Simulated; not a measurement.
The program is run on S (Pm-3m, 1 atom in the cell), and the run fails. The aim is a self-consistent single point with DFT, PBE, plane waves, default PAW files.

Cell that was meant: a = 2.6114 Å, b = 2.6114 Å, c = 2.6114 Å, α = 90.00°, β = 90.00°, γ = 90.00°.

Part of the input:

Input for the program:
```yaml
    - [2.611390, 0.000000, 0.000000]
    - [0.000000, 2.611390, 0.000000]
    - [0.000000, 0.000000, 2.611390]
 atoms:
    - { symbol: S, position: [0.000000, 0.000000, 0.000000] }
kpoints:
  mp_grid: { grid: [7, 7, 7] }
```

Output (repeated stretches shortened):

```
Error: YAML parse error: error: line 3 column 3: crystal: missing field `atoms` (a structure is typed as `lattice` and `atoms`, a molecule's as `atoms` in Å alone, or read from a run's directory, `checkpoint`)
 --> <input>:3:3
  |
1 | # S
2 | crystal:
3 |   lattice:
  |   ^ crystal: missing field `atoms` (a structure is typed as `lattice` and `atoms`, a molecule's as `atoms` in Å alone, or read from a run's directory, `checkpoint`)
4 |     - [2.611390, 0.000000, 0.000000]
5 |     - [0.000000, 2.611390, 0.000000]
  |
```

Read the log: what does the program object to, and what is the fix?

The fault is broken indentation. In YAML the indentation decides which section a key belongs to. To fix it, restore the indentation. The program stopped before any SCF iteration.

An input that runs soundly differs in these lines (not the only fix; some lines may just follow from the change or write a value another way):
```diff
- atoms:
+  atoms:
```

With that input, the run converged in 6 iterations: free energy E − TS (on the zero of these files) -901.4209 eV; Fermi level (on the code's own zero) 7.93 eV; pressure -2.95 GPa (DFT, PBE, plane waves, default PAW files).

On the sound input: the starting cell was generated: these elements placed on a structure prototype, without a prior relaxation; it need not be a known phase or ordering of this composition. The program's pressure includes its estimate of the finite-basis (Pulay) stress. Without a gap this mesh is coarse (it stands for a supercell whose shortest vector is 18 Å).
